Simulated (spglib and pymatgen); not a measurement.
Data:

```
TiVB4
1.0
    3.00653     0.00000     0.00000
   -1.50326     2.60373     0.00000
    0.00000     0.00000     6.24997
Ti V B
1 1 4
Direct
  0.00000   0.00000   0.00000
  0.00000   0.00000   0.50000
  0.33333   0.66667   0.74327
  0.66667   0.33333   0.25673
  0.66667   0.33333   0.74327
  0.33333   0.66667   0.25673
```

Q: Find the space group, the conventional cell and the occupied Wyckoff positions.

A: Hexagonal, point group 6/mmm, Pearson symbol hP6; the primitive cell holds 6 atoms. Sites, in one of the equivalent choices of origin:

Space group P6/mmm (No. 191); a = b = 3.0065 Å, c = 6.2500 Å, α = β = 90.00°, γ = 120.00°

```csv
atom,site,symmetry,x,y,z
Ti,1a,6/mmm,0.0000,0.0000,0.0000
V,1b,6/mmm,0.0000,0.0000,0.5000
B,4h,3m.,0.3333,0.6667,0.2567
```

Structure: Materials Project mp-1216667, relaxed with DFT. Worked out with spglib and pymatgen to 0.01 Å.
